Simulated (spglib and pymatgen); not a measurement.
## Zr6FeSb2: one structure

```yaml
crystal:
  lattice:
    - [7.77958, 0.00000, 0.00000]
    - [-3.88979, 6.73731, 0.00000]
    - [0.00000, 0.00000, 3.69095]
  atoms:
    - { symbol: Zr, position: [0.59669, 0.00000, 0.50000] }
    - { symbol: Zr, position: [0.40331, 0.40331, 0.50000] }
    - { symbol: Zr, position: [0.00000, 0.59669, 0.50000] }
    - { symbol: Zr, position: [0.00000, 0.23914, 0.00000] }
    - { symbol: Zr, position: [0.23914, 0.00000, 0.00000] }
    - { symbol: Zr, position: [0.76086, 0.76086, 0.00000] }
    - { symbol: Fe, position: [0.00000, 0.00000, 0.50000] }
    - { symbol: Sb, position: [0.33333, 0.66667, 0.00000] }
    - { symbol: Sb, position: [0.66667, 0.33333, 0.00000] }
```

**Question.** Give the reciprocal lattice vectors (with 2π) and the volume of the Brillouin zone.

**Answer.** rows in 1/Å:
```
0.8077  0.4663  0.0000
0.0000  0.9326  0.0000
0.0000  0.0000  1.7023
```

Zone volume 1.282 Å⁻³.

**Question.** How many irreducible k-points remain of a Γ-centred 5×5×9 mesh, with time reversal?

**Answer.** 25 of 225.

Coordinates from mp-12962 of the Materials Project (computed, not measured). By spglib and pymatgen, symprec 0.01 Å.
